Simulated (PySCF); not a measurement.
C₃H₁₁ClSi₂. Atoms are numbered in the order given.

```xyz
17

C     -2.0743    -1.1407     1.5239
C     -0.5636    -0.8926     1.4812
Si    -0.0022     0.2452     0.0887
C     -0.8567     1.9122     0.1636
Si     2.3341     0.4476     0.0104
Cl    -0.5584    -0.6654    -1.7253
H     -2.6354    -0.2081     1.6972
H     -2.3454    -1.8407     2.3304
H     -2.4313    -1.5701     0.5744
H     -0.2109    -0.4483     2.4317
H     -0.0175    -1.8474     1.3752
H     -0.5411     2.5578    -0.6706
H     -0.6182     2.4285     1.1085
H     -1.9504     1.7909     0.1025
H      2.9649    -0.9013    -0.1250
H      2.7423     1.2903    -1.1554
H      2.8561     1.0886     1.2603
```

Geometry optimised at r2SCAN-D4/def2-SVP. The structure was generated by enumeration; whether it is a known compound was not checked. Other conformers were not sampled.

Method: KT2/pcSseg-1 in PySCF.

GIAO shieldings, no solvent; atoms listed in one row are averaged. δ = σ(ref) − σ: ¹³C against TMS (σ = 185.1 ppm); ²⁹Si against TMS (σ = 361.9 ppm); ³⁵Cl against HCl (σ = 945.4 ppm); ¹H against TMS (σ = 31.47 ppm), references at their B3LYP-D3(BJ)/def2-TZVP geometries, non-relativistic (without spin–orbit terms, shifts of atoms bonded to Cl or Br come out too high).

Computed chemical shifts:
```
nucleus          atoms  count  δ (ppm)
-------  -------------  -----  -------
¹³C                 C2      1     19.4
¹³C                 C1      1     10.1
¹³C                 C4      1      4.3
²⁹Si               Si3      1     38.3
²⁹Si               Si5      1   -106.6
³⁵Cl               Cl6      1      4.1
¹H       H15, H16, H17      3     3.76
¹H          H7, H8, H9      3     1.48
¹H                 H11      1     1.35
¹H                 H10      1     1.03
¹H       H12, H13, H14      3     0.85
```
